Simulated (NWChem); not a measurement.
Tetragonal strain in BeS (zincblende structure): splitting of valleys and valence bands

Program: NWChem. Level: PBE, Troullier-Martins pseudopotentials (valence charges S 6, Be 2), cutoff 30 Ha, shifted 4×4×4 mesh, two-atom cell, no spin-orbit coupling. The cubic cell (a = 4.871 Å, near this level's equilibrium) is stretched by 1 + δ along x and y and by (1 + δ)^−2 along z, at constant volume; symmetry keeps the atoms on their sites. The table gives the lowest empty level on the line to X along z less that along x, and the single valence level at Γ less the pair from which it splits.

```csv
δ,ε_zz − ε_xx,valley splitting (eV),valence splitting (eV)
-0.020,0.0612,?,?
-0.010,0.0303,0.233,-0.172
-0.005,0.0151,0.115,-0.083
0.005,-0.0149,-0.113,0.078
0.010,-0.0297,-0.224,0.152
0.020,-0.0588,-0.437,0.285
```

Task: The valley splitting goes as Ξᵤ(ε_zz − ε_xx) and, without spin-orbit coupling, the valence splitting as 3b(ε_zz − ε_xx). Fit both through zero and predict the withheld row.

Result: Ξᵤ ≈ 7.5 eV and 3b ≈ -5.1 eV, so b ≈ -1.7 eV; the rows leave the lines by up to 0.019 eV. Predicted against computed: valley 0.459 against 0.476 eV, valence -0.310 against -0.364 eV.
